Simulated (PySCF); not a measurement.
Gas-phase reaction: Al2O + 2 OH + 3 AlHCl2 = 3 AlCl2OH + 2 AlH

Energies from PySCF, thermal terms from the rigid-rotor harmonic-oscillator model, ideal gas at 1 bar. † marks an energy on the PBE0/def2-TZVP geometry and frequencies; other levels use their own. MP2 freezes the core. Open shells (unrestricted): OH (multiplicity 2); the rest are closed-shell singlets. Spin-orbit splitting is ignored; it lowers the true energy and changes the entropy of OH. B3LYP is the form with VWN-RPA correlation. AlHCl2, AlCl2OH: computed as isolated molecules; such fragments, hydroxides, amides, oligomers or adducts are transient or little studied in the gas. MP2 isn't extrapolated to the basis-set limit.

PBE0/def2-QZVP† gives ΔH°(298 K) = -495 kJ.

Question: What do MP2/def2-TZVPP†, PBE/def2-SVP, B3LYP/def2-TZVP† give?

Answer: MP2/def2-TZVPP†: -558 kJ; PBE/def2-SVP: -507 kJ; B3LYP/def2-TZVP†: -483 kJ. For scale, ΔH°(298 K) is -495 kJ at this level, -506 kJ at ωB97M-V/def2-TZVP†, and runs from -646 to -277 kJ over the 20 levels computed.
